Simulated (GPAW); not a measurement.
# Work function of 2H-HfCl2 monolayer at several levels, part 2 of 2

How far do functional and basis move the work function of 2H-HfCl2 monolayer? Where a layer proves gapped, the work function hangs on where the smearing puts the Fermi level, and the band edges take its place.

GPAW 26.7.0; GPAW, PAW setups; layer in a repeated cell with vacuum, relaxation of atoms and in-plane cell (the session's first sound run).

So far, upper work function (eV): step 3 (plane waves, PBE) 3.26; step 6 (LDA) 3.53; step 7 (RPBE) 3.17; step 8 (GPAW, PAW setups) 3.53; step 9 (mode fd, grid spacing 0.18 Å, PBE, GPAW) 3.26.

### Step 10. Atomic orbitals: mode = "lcao"

Level of this step: GPAW, PAW setups; slab in vacuum (GPAW).

Atom-centred orbitals end a few angstrom from the surface, which tests how much the density's tail matters.

run.py reads:

```python
import json
import numpy as np
from ase import Atoms
from gpaw import GPAW

slab = Atoms(
    ['Cl', 'Hf', 'Cl'],
    positions=[
        [-0.00000, 1.93173, 8.00000],
        [-0.00000, -0.00000, 9.73068],
        [-0.00000, 1.93173, 11.46136]],
    cell=[[3.34586, -0.0, 0.0], [-1.67293, 2.8976, 0.0], [0.0, 0.0, 19.4614]],
    pbc=[True, True, False])

slab.calc = GPAW(mode='lcao', basis='dzp', h=0.18, xc='PBE', kpts={'size': (9, 9, 1), 'gamma': True},
                 occupations={'name': 'fermi-dirac', 'width': 0.05}, nbands='120%',
                 convergence={'density': 1e-05}, maxiter=200,
                 poissonsolver={'dipolelayer': 'xy'},
                 symmetry={'tolerance': 1e-3}, txt='slab.txt')
result = {}
energy = slab.get_potential_energy()
fermi = slab.calc.get_fermi_level()
v = slab.calc.get_electrostatic_potential().mean((0, 1)) - fermi
n = slab.calc.get_pseudo_density().mean((0, 1))
L = slab.cell[2, 2]
z = np.arange(len(v)) * L / len(v)
low, high = slab.positions[:, 2].min(), slab.positions[:, 2].max()
below, above = np.interp([low - 5.8, high + 5.8], z, v)
slopes = [np.interp(x, z, np.gradient(v, z)) for x in (low - 5.8, high + 5.8)]
eps = np.array([[slab.calc.get_eigenvalues(k, s) for k in range(len(slab.calc.get_ibz_k_points()))]
                for s in range(slab.calc.get_number_of_spins())]) - fermi
top, bottom = eps[eps < 0].max(), eps[eps > 0].min()
dipole = slab.get_dipole_moment()[2]
print(f'energy {energy:.4f} eV, Fermi level {fermi:.4f} eV, dipole {dipole:.5f} e A')
print(f'potential 5.8 A off the faces, from the Fermi level: lower {below:.4f} eV, upper {above:.4f} eV')
print(f'slope of the potential there: lower {slopes[0]:.5f}, upper {slopes[1]:.5f} eV/A')
print(f'nearest levels on the mesh: {top:.4f} and {bottom:.4f} eV')
print('magnetic moment', round(slab.get_magnetic_moment(), 3))
result.update(energy=energy, fermi=fermi, dipole=dipole, below=below, above=above, slopes=slopes, edges=[top, bottom],
              z=z.tolist(), v=v.tolist(), n=n.tolist(), positions=slab.positions.tolist(),
              forces=slab.get_forces(apply_constraint=False).tolist(), moments=slab.get_magnetic_moments().tolist())
json.dump(result, open('result.json', 'w'))
```

The run is started by

```
$ OMP_NUM_THREADS=1 OPENBLAS_NUM_THREADS=1 python run.py
```

Log:

```text
energy -14.8595 eV, Fermi level -3.2249 eV, dipole -0.00044 e A
potential 5.8 A off the faces, from the Fermi level: lower 3.2207 eV, upper 3.2290 eV
slope of the potential there: lower 0.00000, upper 0.00000 eV/A
nearest levels on the mesh: -0.4952 and 0.5537 eV
magnetic moment 0.0
```

Run time: 48 s. Hardware: 1 thread of Intel Xeon Platinum 8488C (Sapphire Rapids), shared host; peak memory 0.24 GiB.

Numbers from this step:

* levels nearest the Fermi level on the mesh: -0.4952, 0.5537 eV from the Fermi level
* upper work function: 3.229 eV
* lower work function: 3.221 eV
* upper ionisation energy: 3.724 eV

Table of electrostatic potential energy of an electron (without an applied field's), less the Fermi level, planar mean by z:

z (Å), electrostatic potential energy of an electron (without an applied field's), less the Fermi level, planar mean (eV) and a bar from the least value:
```
        0        3.2 ##############################
        1        3.2 ##############################
        2        3.2 ##############################
        3        3.2 ##############################
        4        3.2 ##############################
        5        3.2 ##############################
        6        3.2 ##############################
        7        1.7 ############################
        8      -18.7 
        9       -7.8 ###############
       10      -18.2 #
       11       -8.5 ##############
       12       -4.0 ####################
       13        3.0 ##############################
       14        3.2 ##############################
       15        3.2 ##############################
       16        3.2 ##############################
       17        3.2 ##############################
       18        3.2 ##############################
       19        3.2 ##############################
```

The highest filled level lies 0.495 eV under the Fermi level, so the ionisation energy from the upper face is 3.229 + 0.495 = 3.724 eV, against 3.731 eV in the base run.

### Step 11. Cost and result by level

Times are for 1 thread of Intel Xeon Platinum 8488C (Sapphire Rapids), shared host. The runs compared:

```tsv
no.	run	upper ionisation energy (eV)	time	memory (GiB)
1	pw	3.731	12 s	0.18
2	revPBE	3.633	12 s	0.18
3	vdW DF2	4.198	22 s	0.3
4	LDA	3.971	11 s	0.17
5	RPBE	3.643	12 s	0.18
6	optPBE vdW	3.999	21 s	0.3
7	fd	3.732	52 s	0.36
8	lcao	3.724	48 s	0.24
```

### Step 12. Side by side

Results and costs are gathered.

This step: comparison of work functions, dipole and cost (GPAW 26.7.0).

Ladder, by row:

```tsv
step	code	work function, upper (eV)	work function, lower (eV)	dipole (e Å)	wall time (s)	peak memory (GiB)	threads
pw	GPAW	3.261	3.253	-5.03e-4	12.19	0.18	1
revPBE	GPAW	3.155	3.146	-5.03e-4	11.91	0.18	1
vdW-DF2	GPAW	3.911	3.902	-5.03e-4	21.54	0.3	1
LDA	GPAW	3.529	3.521	-5.03e-4	11.34	0.17	1
RPBE	GPAW	3.166	3.158	-5.03e-4	12.25	0.18	1
optPBE-vdW	GPAW	3.53	3.522	-5.03e-4	20.6	0.3	1
fd	GPAW	3.263	3.255	-4.45e-4	52.13	0.36	1
lcao	GPAW	3.229	3.221	-4.45e-4	48	0.24	1
```

### Step 13. A changed run

One more run, with changed settings.

This step: GPAW, PAW setups; slab in vacuum (GPAW 26.7.0).

run.py: that of step 10 with these lines changed.

```diff
@@ -3,3 +3,3 @@
 from ase import Atoms
-from gpaw import GPAW
+from gpaw import GPAW, PW
 
@@ -14,5 +14,5 @@
 
-slab.calc = GPAW(mode='lcao', basis='dzp', h=0.18, xc='PBE', kpts={'size': (9, 9, 1), 'gamma': True},
-                 occupations={'name': 'fermi-dirac', 'width': 0.05}, nbands='120%',
-                 convergence={'density': 1e-05}, maxiter=200,
+slab.calc = GPAW(mode=PW(400), xc='PBE', kpts={'size': (1, 1, 1), 'gamma': True},
+                 occupations={'name': 'fermi-dirac', 'width': 0.05}, nbands='160%',
+                 convergence={'density': 1e-05}, maxiter=50,
                  poissonsolver={'dipolelayer': 'xy'},
```

Log:

```text
energy -7.5580 eV, Fermi level -0.3109 eV, dipole -0.00050 e A
potential 5.8 A off the faces, from the Fermi level: lower 4.5971 eV, upper 4.6054 eV
slope of the potential there: lower -0.00005, upper 0.00005 eV/A
nearest levels on the mesh: -1.0247 and 1.0586 eV
magnetic moment 0.0
```

Elapsed: 3.6 s, on 1 thread; peak memory 0.15 GiB.

The run finished. A setting was moved off its sound value on purpose, so it serves as a test and not as the result.

The fault put into the input: one k-point (kpts = [1, 1]).

Side by side:

```tsv
quantity	this run	sound run	difference
upper work function (eV)	4.6054	3.2613	1.34
lower work function (eV)	4.5971	3.2530	1.34
upper ionisation energy (eV)	5.6301	3.7308	1.90
```

One result that differs is the upper ionisation energy, 5.63 eV against 3.73 eV.

### Step 14. Summary of results

| Property | Result |
| --- | --- |
| work function, upper and lower face (Fermi level placed in the gap by the smearing) | 3.261 and 3.253 eV |
| ionisation energy from the upper face (highest filled level on the mesh) | 3.73 eV |
| electron affinity from the upper face (lowest empty Kohn-Sham level on the mesh) | 2.73 eV |
| dipole along the normal | -5.0e-4 e Å |

What this shows: With plane waves and PBE the ionisation energy from the upper face is 3.73 eV and the Kohn-Sham electron affinity 2.73 eV. The levels nearest the Fermi level on the mesh lie 0.998 eV apart, so the slab is gapped there: the smearing puts the Fermi level inside the gap, and from either face the ionisation energy is the work function plus 0.47 eV. Both are Kohn-Sham levels on the mesh, and semilocal gaps are too small, so the affinity tends to come out too large and the ionisation energy too small. Work functions of a gapped slab move with the place of the Fermi level in the gap; over the runs without a planted fault the highest filled level on the mesh lies 3.63 (revPBE) to 4.20 eV (vdW-DF2) under the upper vacuum level. The starting lattice was a guess from atomic radii; the relaxation moved it by -6 %. With elements this heavy, spin-orbit coupling can move band edges by tenths of an eV. The small printed dipole stands for a step of 9.4 meV from the lower to the upper face, and the probes find 8.3 meV; values this small are near the numerical noise of both. The layer's cell and atoms come from the relaxation; spin-orbit coupling and temperature are left out.

[Logs are printed without paths, hosts, clocks, repeated set-up lines and the standing remarks that a program may print on its own settings, such as how far it seeks lower states.]

[Hosts, paths, dates, database ids (printed as entryN), source tags and the programs' standing remarks are cut or masked in the printed files.]
